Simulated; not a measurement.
# Stack of W2NF2 MXene under WGe2N4, shifted by a third of the diagonal in a perpendicular field

What dipole does a perpendicular field induce in the stack of W2NF2 MXene under WGe2N4, shifted by a third of the diagonal? A positive field points along +c.

Program: an electronic-structure code. Level of theory: plane-wave DFT, LDA, built-in PAW. Results are calculated unless marked as measured.

## (1) Starting point

The cell holds 12 atoms: 2 F, 3 W, 5 N and 2 Ge. Cell: a = 3.037 Å, b = 3.037 Å, c = 60.429 Å, α = 90.0°, β = 90.0°, γ = 120.0°. Regions: layer 1: W2NF2 MXene, 5 atoms (2 F, 2 W and 1 N); layer 2: WGe2N4, 7 atoms (4 N, 2 Ge and 1 W). Vacuum lies along c.

As a file:

```xyz
12
Lattice="3.0370 0.0000 0.0000 -1.5185 2.6301 0.0000 0.0000 0.0000 60.4285" Properties=species:S:1:pos:R:3
F     0.0000    1.7534   22.8500
W     1.5185    0.8767   23.8520
N     0.0000    0.0000   25.0570
W     0.0000    1.7534   26.2620
F     1.5185    0.8767   27.2640
N     0.0000    1.7534   30.2140
Ge    1.5185    0.8767   30.8017
N     1.5185    0.8767   32.6417
W     0.0000    1.7534   33.8962
N     1.5185    0.8767   35.1507
Ge    1.5185    0.8767   36.9907
N     0.0000    1.7534   37.5785
```

## (2) Relaxation

The starting cell is a guess, so the in-plane lattice and the atoms are relaxed first, with the slab cut off from its images along the normal.

input.yaml

```yaml
crystal:
  lattice:
    - [3.036954, 0.0, 0.0]
    - [-1.518477, 2.6300793141, 0.0]
    - [0.0, 0.0, 60.4285053673]
  atoms:
    - { symbol: F, position: [0.3333333333, 0.6666666667, 0.3781328011] }
    - { symbol: W, position: [0.6666666667, 0.3333333333, 0.3947143407], spin: 1.0 }
    - { symbol: "N", position: [0.0, 0.0, 0.4146551075] }
    - { symbol: W, position: [0.3333333333, 0.6666666667, 0.4345958743], spin: 1.0 }
    - { symbol: F, position: [0.6666666667, 0.3333333333, 0.451177414] }
    - { symbol: "N", position: [0.3333333333, 0.6666666667, 0.4999954343] }
    - { symbol: Ge, position: [0.6666666667, 0.3333333333, 0.509722038] }
    - { symbol: "N", position: [0.6666666667, 0.3333333333, 0.5401712439] }
    - { symbol: W, position: [0.3333333333, 0.6666666667, 0.5609313166] }
    - { symbol: "N", position: [0.6666666667, 0.3333333333, 0.5816913893] }
    - { symbol: Ge, position: [0.6666666667, 0.3333333333, 0.6121405952] }
    - { symbol: "N", position: [0.3333333333, 0.6666666667, 0.6218671989] }
  periodic: [true, true, false]
magnetization:
  spin_polarized: true
kpoints:
  mp_grid: { grid: [12, 12, 1] }
hamiltonian:
  xc: lda
scf:
  occupations: { method: fermi_dirac, width: 0.05 }
  convergence: { dr2_threshold: 1.0e-09 }
relax:
  f_tol: 0.004
  max_steps: 90
  cell: {}
output:
  write_potential: true
  write_density: true
  volumetric_format: npy
```

Started as:

```bash
dft run input.yaml --threads 4 --pin off --max-ram 12288MiB --backend cpu --events-out ev --progress --plain --runs-dir out
```

Numbers of over 12 decimals in the logs are rounded to 6 here.

What it wrote:

```text
Warning: relax.cell: scf.convergence.dr2_threshold = 1e-9 eV is looser than the 1.9623908525e-10 eV advised for a relaxation that steers and ends on the stress (1e-10 eV for each atom of the cell: 12, times the square of relax.cell.stress_2d_tol = 0.05 N/m over 24.7 Å (the atoms' height at the walk's start and 5 Å past either face), 2.022e-2 GPa, over a crystal's default 0.05). What an SCF threshold leaves in a stress goes as its square root, and in the free energy as the threshold itself, and one threshold admits the most on a small cell: [figures from the program's tests cut] Set scf.convergence.dr2_threshold to 1.9623908525e-10 eV or tighter. [rest of the remark cut]
Engine: dft, x86_64-unknown-linux-gnu
Pseudopotentials: kind: paw
Pseudopotential: F, paw, valence charge 7, recommended cutoff 420 eV (normal), F.paw
Pseudopotential: W, paw, valence charge 14, recommended cutoff 420 eV (normal), W.paw
Pseudopotential: N, paw, valence charge 5, recommended cutoff 420 eV (normal), N.paw
Pseudopotential: Ge, paw, valence charge 14, recommended cutoff 420 eV (normal), Ge.paw
Functional definition: SPW92
  exchange = slater_x
  correlation = pw_c
Crystal: 12 atoms, lattice volume = 482.668 Å³
Basis set: ecut = 420 eV, 9309 PW (Γ)
Bands: 68, of which v1, the nominal top of the filled ones, is band 55 counted from 1 (54 counted from 0)
Symmetry: 6 space group operations
Space group: P3m1 (ITA 156), of the structure as read, at distance tolerance 7.8e-5 Å
Magnetic group: BNS 156.49 (UNI 1279), of the structure as read, at distance tolerance 7.8e-5 Å
k-points: 19 of 144 (time reversal used)
Non-local potential: F, projectors of the file, l = 0: 2, l = 1: 2, l = 2: 1
Non-local potential: W, projectors of the file, l = 0: 3, l = 1: 2, l = 2: 2, l = 3: 1
Non-local potential: N, projectors of the file, l = 0: 2, l = 1: 2, l = 2: 1
Non-local potential: Ge, projectors of the file, l = 0: 2, l = 1: 2, l = 2: 3, l = 3: 1
PAW form: soft (Blöchl's): semilocal exchange-correlation on the pseudo side does not see the compensation charge
PAW frozen core: F, regenerated for the run's functional, and the local potential with it (the file was generated under x = pbe(κ = 0.804, μ = 0.219515), c = pbe(β = 0.066725))
PAW frozen core: W, regenerated for the run's functional, and the local potential with it (the file was generated under x = pbe(κ = 0.804, μ = 0.219515), c = pbe(β = 0.066725))
PAW frozen core: N, regenerated for the run's functional, and the local potential with it (the file was generated under x = pbe(κ = 0.804, μ = 0.219515), c = pbe(β = 0.066725))
PAW frozen core: Ge, regenerated for the run's functional, and the local potential with it (the file was generated under x = pbe(κ = 0.804, μ = 0.219515), c = pbe(β = 0.066725))
PAW one-centre angular grid: F, 110 points (default); XC on 64 Gauss nodes
PAW one-centre angular grid: W, 590 points (default); XC on 64 Gauss nodes
PAW one-centre angular grid: N, 110 points (default); XC on 64 Gauss nodes
PAW one-centre angular grid: Ge, 590 points (default); XC on 64 Gauss nodes
Starting moments: Σ|m| = 2 μB on 2 of 12 sites
Initial wavefunctions: pseudopotential atomic-orbital guess
Functional: x = slater, c = lda
SCF iter   1: F=—  HF=-42284.661696 eV  |F-HF|=—  |Δ(HF+E_count)|=         —  Δρ=4.01e-2 (↑4.01e-2 ↓3.83e-2)  dr2=4.86e1  dr2_m=6.17e-2  M=1.419 μB ∫|m|=1.424 μB  β_m=0.30  ethr=3.10e-3  ⟨swp⟩=12.8  Hψ=17376  notcnv=0  defer=15
Mixer restart at iter 1: flushing history
preconditioner: auto → LDOS  [metal: Δε(μ)=0.007 eV  Ē_g=16.234 eV  σ=0.050 eV  W_gap=0.03  n_scr=40 (ndim 8)  ℏωp=15.6 eV  f_vac=0.704  D(μ)=4.99/eV (n_scr^D=26)]
spin=Collinear: LDOS preconditioning applied to the charge; magnetization (m = ρ↑ − ρ↓) channel mixes plain (no charge-response kernel on spin).
SCF iter   2: F=—  HF=-42278.206507 eV  |F-HF|=—  |Δ(HF+E_count)|=    6.46e0  Δρ=2.27e-2 (↑2.27e-2 ↓2.12e-2)  dr2=1.49e1  dr2_m=3.51e-2  M=1.327 μB ∫|m|=1.338 μB  β_m=0.45  ethr=3.10e-3  ⟨swp⟩=4.0  Hψ=5663  notcnv=0  defer=114
SCF iter   3: F=—  HF=-42275.597575 eV  |F-HF|=—  |Δ(HF+E_count)|=    2.61e0  Δρ=7.40e-3 (↑7.40e-3 ↓6.74e-3)  dr2=1.08e0  dr2_m=1.31e-2  M=1.115 μB ∫|m|=1.118 μB  β_m=0.60  ethr=3.10e-3  ⟨swp⟩=3.9  Hψ=5882  notcnv=0  defer=124
SCF iter   4: F=—  HF=-42275.434840 eV  |F-HF|=—  |Δ(HF+E_count)|=   1.63e-1  Δρ=2.35e-3 (↑2.35e-3 ↓1.96e-3)  dr2=1.47e-1  dr2_m=7.77e-3  M=0.868 μB ∫|m|=0.869 μB  β_m=0.56  ethr=9.94e-4  ⟨swp⟩=3.9  Hψ=5368  notcnv=0  defer=113
SCF iter   5: F=—  HF=-42275.489429 eV  |F-HF|=—  |Δ(HF+E_count)|=         —  Δρ=3.59e-3 (↑3.59e-3 ↓3.29e-3)  dr2=3.08e-2  dr2_m=4.77e-2  M=0.362 μB ∫|m|=0.365 μB  β_m=0.56  ethr=1.35e-4  ⟨swp⟩=3.9  Hψ=5755  notcnv=0  defer=125
SCF iter   6: F=—  HF=-42275.480816 eV  |F-HF|=—  |Δ(HF+E_count)|=   8.61e-3  Δρ=2.05e-3 (↑2.05e-3 ↓1.97e-3)  dr2=2.37e-2  dr2_m=1.55e-2  M=0.255 μB ∫|m|=0.256 μB  β_m=0.70  ethr=2.83e-5  ⟨swp⟩=3.9  Hψ=6237  notcnv=0  defer=121
SCF iter   7: F=—  HF=-42275.485164 eV  |F-HF|=—  |Δ(HF+E_count)|=   4.35e-3  Δρ=1.56e-3 (↑1.56e-3 ↓1.55e-3)  dr2=5.16e-2  dr2_m=4.81e-3  M=0.167 μB ∫|m|=0.167 μB  β_m=0.59  ethr=2.18e-5  ⟨swp⟩=3.9  Hψ=5897  notcnv=0  defer=114
SCF iter   8: F=—  HF=-42275.476054 eV  |F-HF|=—  |Δ(HF+E_count)|=   9.11e-3  Δρ=5.17e-4 (↑5.16e-4 ↓5.17e-4)  dr2=3.34e-3  dr2_m=8.88e-4  M=0.087 μB ∫|m|=0.088 μB  β_m=0.53  ethr=2.18e-5  ⟨swp⟩=3.0  Hψ=4821  notcnv=0  defer=110
SCF iter   9: F=—  HF=-42275.475617 eV  |F-HF|=—  |Δ(HF+E_count)|=   4.37e-4  Δρ=2.14e-4 (↑1.96e-4 ↓2.14e-4)  dr2=2.14e-4  dr2_m=1.66e-4  M=0.051 μB ∫|m|=0.051 μB  β_m=0.70  ethr=3.07e-6  ⟨swp⟩=3.3  Hψ=5176  notcnv=0  defer=110
SCF iter  10: F=—  HF=-42275.475787 eV  |F-HF|=—  |Δ(HF+E_count)|=   1.70e-4  Δρ=6.76e-5 (↑6.76e-5 ↓6.62e-5)  dr2=1.15e-4  dr2_m=4.21e-6  M=0.009 μB ∫|m|=0.009 μB  β_m=0.61  ethr=1.97e-7  ⟨swp⟩=3.7  Hψ=6076  notcnv=0  defer=110
SCF iter  11: F=—  HF=-42275.475776 eV  |F-HF|=—  |Δ(HF+E_count)|=   1.06e-5  Δρ=2.60e-5 (↑2.34e-5 ↓2.60e-5)  dr2=2.58e-5  dr2_m=1.15e-6  M=0.004 μB ∫|m|=0.004 μB  β_m=0.66  ethr=1.06e-7  ⟨swp⟩=3.0  Hψ=4792  notcnv=0  defer=110
SCF iter  12: F=—  HF=-42275.475777 eV  |F-HF|=—  |Δ(HF+E_count)|=   1.06e-6  Δρ=2.37e-5 (↑2.37e-5 ↓2.36e-5)  dr2=3.55e-6  dr2_m=2.07e-6  M=0.005 μB ∫|m|=0.005 μB  β_m=0.65  ethr=2.37e-8  ⟨swp⟩=3.3  Hψ=5230  notcnv=0  defer=110
SCF iter  13: F=—  HF=-42275.475779 eV  |F-HF|=—  |Δ(HF+E_count)|=   1.65e-6  Δρ=6.14e-6 (↑6.14e-6 ↓5.53e-6)  dr2=1.10e-6  dr2_m=6.23e-8  M=0.001 μB ∫|m|=0.001 μB  β_m=0.57  ethr=3.26e-9  ⟨swp⟩=3.4  Hψ=5855  notcnv=0  defer=110
[...]
iter 1 solved again at ethr=2.06e-7 eV; its pass at ethr=3.10e-3 eV (dr2=2.25e-4 eV) is discarded
SCF iter   1: F=—  HF=-42278.677130 eV  |F-HF|=—  |Δ(HF+E_count)|=         —  Δρ=5.02e-6 (↑5.02e-6 ↓5.02e-6)  dr2=7.50e-8  dr2_m=8.73e-12  M=-0.000 μB ∫|m|=0.000 μB  β_m=0.65  ethr=2.06e-7  ⟨swp⟩=8.2  Hψ=32500  notcnv=0
eigensolver tolerance schedule: the retry pair's looser diagonalisation over-reported the residual by 2996.67 of it (diagonalisation noise at 0.25 of the residual, at the tolerance the schedule requests for it); recorded, not acted on — ethr = c·dr2/N_el stays at c = 1.0e-1
spin=Collinear: LDOS preconditioning applied to the charge; magnetization (m = ρ↑ − ρ↓) channel mixes plain (no charge-response kernel on spin).
SCF iter   2: F=—  HF=-42278.677509 eV  |F-HF|=—  |Δ(HF+E_count)|=   3.79e-4  Δρ=1.94e-6 (↑1.94e-6 ↓1.94e-6)  dr2=3.59e-8  dr2_m=1.65e-12  M=-0.000 μB ∫|m|=0.000 μB  β_m=0.45  ethr=6.88e-11  ⟨swp⟩=7.0  Hψ=11512  notcnv=0
SCF iter   3: F=—  HF=-42278.677509 eV  |F-HF|=—  |Δ(HF+E_count)|=   5.59e-9  Δρ=1.22e-6 (↑1.22e-6 ↓1.22e-6)  dr2=3.41e-8  dr2_m=9.04e-13  M=-0.000 μB ∫|m|=0.000 μB  β_m=0.44  ethr=3.29e-11  ⟨swp⟩=3.0  Hψ=4976  notcnv=0
SCF iter   4: F=—  HF=-42278.677509 eV  |F-HF|=—  |Δ(HF+E_count)|=   4.02e-9  Δρ=8.38e-7 (↑8.38e-7 ↓8.38e-7)  dr2=6.26e-8  dr2_m=3.89e-13  M=-0.000 μB ∫|m|=0.000 μB  β_m=0.33  ethr=3.13e-11  ⟨swp⟩=3.3  Hψ=4098  notcnv=0
SCF iter   5: F=—  HF=-42278.677509 eV  |F-HF|=—  |Δ(HF+E_count)|=   6.75e-9  Δρ=3.07e-7 (↑3.06e-7 ↓3.07e-7)  dr2=1.28e-9  dr2_m=1.10e-13  M=-0.000 μB ∫|m|=0.000 μB  β_m=0.30  ethr=3.13e-11  ⟨swp⟩=2.8  Hψ=3252  notcnv=0
SCF iter   6: F=-42278.677509 eV  HF=-42278.677509 eV  |F-HF|=2.10e-9  |Δ(HF+E_count)|=  9.46e-11  Δρ=1.47e-7 (↑1.46e-7 ↓1.47e-7)  dr2=3.17e-10  dr2_m=3.95e-14  M=-0.000 μB ∫|m|=0.000 μB  ethr=1.00e-12  ⟨swp⟩=16.4  Hψ=24886  notcnv=0
the starting moments were not kept: the SCF closed with an absolute magnetisation of 3.8e-7 μB, where they sum to 2 μB in size (2 sites). That is at most 0.1 of that sum. Measured as dr2_m measures the in/out step, that magnetisation stands 1.6e-14 eV from none, at or under the dr2_threshold of 1.0e-9 eV: it is no larger than a step whose dr2_m would equal this threshold.
SCF 14 converged in 6 iterations: F = -42278.677509 eV  dr2 = 3.17e-10
relax step  14: F+E_penalty+E_count = -42278.67750896 eV  Δ(F+E_penalty+E_count) = +1.104e-3 eV  max|allowed force component| = 1.275e-4 eV/Å  Δτ_max = 0.0000 Å  P = -0.019 N/m  Ω = 433.732 Å³  fix = [c, alpha, beta]  reactions: c -0.000 N/m  stress off target by 1.93e-2 N/m on what of the cell is left free  SCF on the basis re-selected at this cell (its energy is not comparable with the rows above)  (6 SCF iters)
basis re-selected at this cell: Δ(F+E_penalty+E_count) = +1.104e-3 eV, ΔP = -0.019 N/m vs the last step (what re-selecting the basis moved, of the pressure what is left beyond the Pulay correction that the steps carried, after the strain that the cell walked since its last selection, with what the two solves' SCF thresholds leave and, on support functions, any second-order correction that the steps lacked; it is no m [...]
WARN: The output density's exchange-correlation potential varies sharply where the density is thin. Do not read a vacuum level from v_tot or v_xc, or from such a field of the output density. On a cell that repeats whose density bears no net charge and no dipole along the vacuum's axis use v_es (v_loc + v_h of the components); under efield.dipole_correction with no amplitude use v_es + v_field, which holds any externa [...]
SCF converged after 6 iterations
Magnetization: -0.0000 μB (54.5000 up, 54.5000 down)
Absolute magnetization: 0.0000 μB (∫|ρ↑−ρ↓|, with the PAW one-centre terms)
Spin contamination: 0.0000 ħ² per cell (⟨S²⟩ above its minimum at these occupations)
Per-site moments (μB) at R_I (Å): [(-5.138111697191392e-9, 0.922187), (-9.122664452482454e-8, 0.898779), (6.760024065911734e-9, 0.898779), (-9.251074882085125e-8, 0.898812), (-8.801539000351307e-9, 0.921897), (-4.99502507247391e-10, 0.737799), (1.9787686056700381e-10, 0.737799), (-1.8422323065516088e-9, 0.763060), (7.394930840070371e-10, 0.854303), (7.767389216258428e-12, 0.762998), (3.881119911867989e-10, 0.737965), (-1.8651138195309543e-9, 0.737965)]
Free energy (F): -42278.677509 eV
Harris-Foulkes:  -42278.677509 eV  (|F-HF|=2.10e-9)
Internal energy: -42278.654731 eV  (E = F + TS)
E sigma→0 (E₀):  -42278.666120 eV
Entropy (-TS):   -0.022778 eV (-1.898 meV/atom)
Fermi energy:    -5.170708 eV
--- Per-component energies (eV) ---
  E_band       = -2823.283446
  E_kinetic    = 2655.487583
  E_local      = -1380744.916026  (includes V_loc(G=0)·N_el)
  E_nonlocal   = 1262.213918
  E_hartree    = 688355.273041
  E_xc         = -1400.416052
  E_vxc        = -1431.380297  (∫ρ·V_xc dr)
  E_paw        = -29786.956799  (= ΣΔE_a)
  E_vpaw       = -1275.243278  (= ΣTr[D̂ρ^β])
  E_aug_tail   = 0.004655  (compensation charges beyond the density's cutoff)
  E_ewald      = 677375.362114
  E_core_change = 5.292835  (= ΣΔE_core)
  E_smearing   = -0.022778  (= −TS)
  E_closure    = 0.000000  (closes the sum)
  Σ components = -42278.677509   (vs F -42278.677509, Δ=0.00e0)
--- Forces (eV/Å), atoms counted from 1 ---
  atom   1  F      0.00000000    -0.00000000    -0.00018153
  atom   2  W      0.00000000     0.00000000    -0.00017844
  atom   3  N      0.00000000     0.00000000    -0.00010190
  atom   4  W      0.00000000    -0.00000000    -0.00021930
  atom   5  F      0.00000000     0.00000000    -0.00010955
  atom   6  N      0.00000000    -0.00000000    -0.00015168
  atom   7  Ge     0.00000000     0.00000000    -0.00012686
  atom   8  N     -0.00000000    -0.00000000    -0.00019351
  atom   9  W      0.00000000    -0.00000000    -0.00010920
  atom  10  N      0.00000000    -0.00000000    -0.00013765
  atom  11  Ge     0.00000000     0.00000000    -0.00006223
  atom  12  N      0.00000000    -0.00000000    -0.00028196
  max |Σ_I F_I| component: 1.85e-3 eV/Å
--- 2D stress c σ (N/m, compression-positive) ---
       -0.019251      -0.000000      -0.000000
       -0.000000      -0.019251      -0.000000
       -0.000000      -0.000000      -0.000000
  P = ½ c Tr σ = -0.0193 N/m
--- Band table (eV; the first three rows and the last of 38) ---
  k-point 0 ↑: bands = [... 51 lower, -6.7695, -6.7695, -6.2173, -6.0501, -5.3361, -5.3361, -4.5854, -4.5854, ... 9 higher]
  k-point 1 ↑: bands = [... 51 lower, -7.1059, -6.5667, -6.0508, -6.0278, -5.6070, -5.2724, -4.7375, -4.4615, ... 9 higher]
  k-point 2 ↑: bands = [... 51 lower, -7.4550, -6.4177, -6.0816, -5.9670, -5.8830, -4.9803, -4.5883, -4.2210, ... 9 higher]
  k-point 18 ↓: bands = [... 51 lower, -6.4217, -5.7551, -5.7200, -5.7118, -4.1863, -4.1841, -3.7669, -2.8278, ... 9 higher]
  the weakly bound empty levels are not read free of the cell's end (no_gap_told)
--- Relaxed structure (12 steps of the walk, 12 accepted, 2 SCFs on fresh bases) ---
  F+E_penalty+E_count = -42278.67750896 eV   max|allowed force component| = 1.275e-4 eV/Å   (the final SCF, on the basis selected at the relaxed cell)
  cell:  # Å, volume = 433.7316 Å³
    - [2.878885, 0, 0]
    - [-1.439442, 2.493187, 0]
    - [0, 0, 60.4285053673]
  atoms:
    - { symbol: F, position: [0.333333, 0.666667, 0.362703] }
    - { symbol: W, position: [0.666667, 0.333333, 0.387444] }
    - { symbol: N, position: [-2.488590403167174e-17, -2.312964634622282e-17, 0.410758] }
    - { symbol: W, position: [0.333333, 0.666667, 0.434074] }
    - { symbol: F, position: [0.666667, 0.333333, 0.458798] }
    - { symbol: N, position: [0.333333, 0.666667, 0.501724] }
    - { symbol: Ge, position: [0.666667, 0.333333, 0.512657] }
    - { symbol: N, position: [0.666667, 0.333333, 0.543269] }
    - { symbol: W, position: [0.333333, 0.666667, 0.563715] }
    - { symbol: N, position: [0.666667, 0.333333, 0.584161] }
    - { symbol: Ge, position: [0.666667, 0.333333, 0.614771] }
    - { symbol: N, position: [0.333333, 0.666667, 0.625722] }
```

Run time: 16 min. Hardware: 4 threads of AMD EPYC 7R43, shared host; peak memory 1.8 GiB; 62 min of CPU time.

Step by step:

```csv
step,energy less that of the first step (eV),largest force component (eV/Å),volume (Å³)
1,0.0000,4.3927,482.67
2,-1.5309,2.5146,473.64
3,-2.4476,1.3406,461.28
4,-3.0154,1.1637,446.32
5,-3.1835,0.8285,437.52
6,-3.2305,0.2539,434.82
7,-3.2373,0.0559,434.66
8,-3.2380,0.0038,434.49
9,-3.2379,0.0025,434.57
10*,-3.2012,0.0034,434.57
11,-3.2029,0.0218,433.70
12,-3.2028,0.0045,433.73
13,-3.2028,0.0001,433.73
14*,-3.2017,0.0001,433.73
```

Relaxation steps marked * repeat the geometry before them on a plane-wave basis chosen anew for their cell, so energy and pressure can jump there.

The run keeps the 6 symmetry operations that it works with, so distortions that break them were not tested.

```csv
cell as run,before,after,change
a (Å),3.037,2.879,-5.2 %
b (Å),3.037,2.879,-5.2 %
```

The atoms that moved most (Å, along periodic axes as changes of fractional coordinates times the final cell, across vacuum about the mean position):

```csv
atom,dx,dy,dz,length
F1,0.000,0.000,-0.932,0.932
F5,0.000,0.000,0.460,0.460
W2,0.000,0.000,-0.439,0.439
N3,0.000,0.000,-0.236,0.236
N12,0.000,0.000,0.233,0.233
N8,0.000,0.000,0.187,0.187
Ge7,0.000,0.000,0.177,0.177
W9,0.000,0.000,0.168,0.168
```

Final coordinates:

```cif
data_structure
_symmetry_space_group_name_H-M 'P 1'
_symmetry_Int_Tables_number 1
_cell_length_a 2.8789
_cell_length_b 2.8789
_cell_length_c 60.4285
_cell_angle_alpha 90.000
_cell_angle_beta 90.000
_cell_angle_gamma 120.000
_cell_volume 433.73
loop_
_atom_site_label
_atom_site_type_symbol
_atom_site_fract_x
_atom_site_fract_y
_atom_site_fract_z
_atom_site_occupancy
F1 F 0.33333 0.66667 0.36270 1
W2 W 0.66667 0.33333 0.38744 1
N3 N 0.00000 0.00000 0.41076 1
W4 W 0.33333 0.66667 0.43407 1
F5 F 0.66667 0.33333 0.45880 1
N6 N 0.33333 0.66667 0.50172 1
Ge7 Ge 0.66667 0.33333 0.51266 1
N8 N 0.66667 0.33333 0.54327 1
W9 W 0.33333 0.66667 0.56372 1
N10 N 0.66667 0.33333 0.58416 1
Ge11 Ge 0.66667 0.33333 0.61477 1
N12 N 0.33333 0.66667 0.62572 1
```

This step gave:

| Item | Value |
| --- | --- |
| energy at zero smearing | -42278.6661 eV |

The lattice constant a goes from 3.037 to 2.879 Å.

[end of part 1 of 4]

[Logs are printed without paths, hosts, clocks, repeated set-up lines and the standing remarks that a program may print on its own settings, such as how far it seeks lower states.]

[Hosts, paths, dates, database ids (printed as entryN), source tags and the programs' standing remarks are cut or masked in the printed files.]

[Maps of the electrostatic potential energy from the program leave out the sawtooth potential of an applied field or a dipole correction, so their vacuum need not be flat; planar profiles and work functions include it.]
